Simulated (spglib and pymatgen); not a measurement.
# Tm₁₂Al₇Si: a form to analyse

```cif
data_Al28Si4Tm48
_chemical_formula_sum 'Tm48 Al28 Si4'
_space_group_name_H-M_alt 'I4/mcm'
_space_group_IT_number 140
_space_group_name_Hall '-I 4 2c'
_cell_length_a 11.45632
_cell_length_b 11.45632
_cell_length_c 14.96975
_cell_angle_alpha 90.000
_cell_angle_beta 90.000
_cell_angle_gamma 90.000
loop_
_atom_site_label
_atom_site_type_symbol
_atom_site_symmetry_multiplicity
_atom_site_Wyckoff_symbol
_atom_site_fract_x
_atom_site_fract_y
_atom_site_fract_z
_atom_site_occupancy
Tm1 Tm 8 g 0.00000 0.50000 0.14728 1
Tm2 Tm 32 m 0.20104 0.06386 0.13692 1
Tm3 Tm 8 h 0.17082 0.32918 0.00000 1
Al1 Al 8 h 0.38120 0.11880 0.00000 1
Al2 Al 4 c 0.00000 0.00000 0.00000 1
Al3 Al 16 l 0.17820 0.32180 0.20273 1
Si1 Si 4 a 0.00000 0.00000 0.25000 1
```

Q: List the strongest reflections for Ag Kα radiation (λ = 0.560885 Å).

A: Simulated powder pattern, Ag Kα, λ = 0.560885 Å (kinematic, ideal powder, no thermal factors, no anomalous dispersion; the 30 strongest lines at most, above 1 %, up to 2θ = 30°):

| 2θ (°) | d (Å) | I/Imax (%) | hkl |
|---|---|---|---|
| 8.60 | 3.742 | 39 | (004) |
| 8.88 | 3.623 | 27 | (310) |
| 9.00 | 3.575 | 41 | (213) |
| 9.87 | 3.261 | 17 | (312) |
| 10.27 | 3.133 | 11 | (204) |
| 10.35 | 3.108 | 22 | (321) |
| 11.71 | 2.749 | 24 | (224) |
| 11.78 | 2.732 | 99 | (411) |
| 11.92 | 2.700 | 39 | (330) |
| 12.01 | 2.680 | 44 | (323) |
| 12.37 | 2.603 | 100 | (314) |
| 12.46 | 2.585 | 19 | (215) |
| 12.57 | 2.562 | 23 | (420) |
| 12.91 | 2.495 | 20 | (006) |
| 13.27 | 2.428 | 28 | (413) |
| 14.17 | 2.274 | 15 | (404) |
| 17.24 | 1.871 | 16 | (008) |
| 17.61 | 1.832 | 14 | (336) |
| 18.19 | 1.774 | 14 | (327) |
| 19.03 | 1.697 | 13 | (631) |
| 19.05 | 1.695 | 40 | (417) |
| 19.17 | 1.684 | 18 | (543) |
| 19.81 | 1.630 | 29 | (624) |
| 19.94 | 1.620 | 27 | (710)+(550) |
| 19.99 | 1.616 | 15 | (633) |
| 21.74 | 1.487 | 28 | (714)+(554) |
| 23.39 | 1.384 | 14 | (3 1 10) |
| 23.82 | 1.359 | 12 | (716)+(556) |
| 24.26 | 1.334 | 14 | (637) |
| 26.47 | 1.225 | 11 | (718)+(558) |

Coordinates from mp-1208126 of the Materials Project (computed, not measured). By spglib and pymatgen, symprec 0.01 Å.
